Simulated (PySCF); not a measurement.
Gas-phase reaction: S2 + H2 = H2S2

Method: PySCF energies (xtb for GFN2) plus ideal-gas RRHO corrections (1 bar). † marks an energy on the PBE0/def2-TZVP geometry and frequencies; other levels use their own. Open shells (unrestricted): S2 (multiplicity 3); the rest are closed-shell singlets. GFN2 has no spin-polarisation term.

GFN2-xTB gives ΔH°(298 K) = -131 kJ.

Question: What do BLYP/def2-TZVP†, ωB97M-V/def2-TZVP†, PBE0/def2-QZVP† give?

Answer: BLYP/def2-TZVP†: -75 kJ; ωB97M-V/def2-TZVP†: -121 kJ; PBE0/def2-QZVP†: -110 kJ. For scale, ΔH°(298 K) is -131 kJ at this level, -121 kJ at ωB97M-V/def2-TZVP†, and runs from -143 to -67 kJ over the 20 levels computed († marks an energy on the PBE0/def2-TZVP geometry).
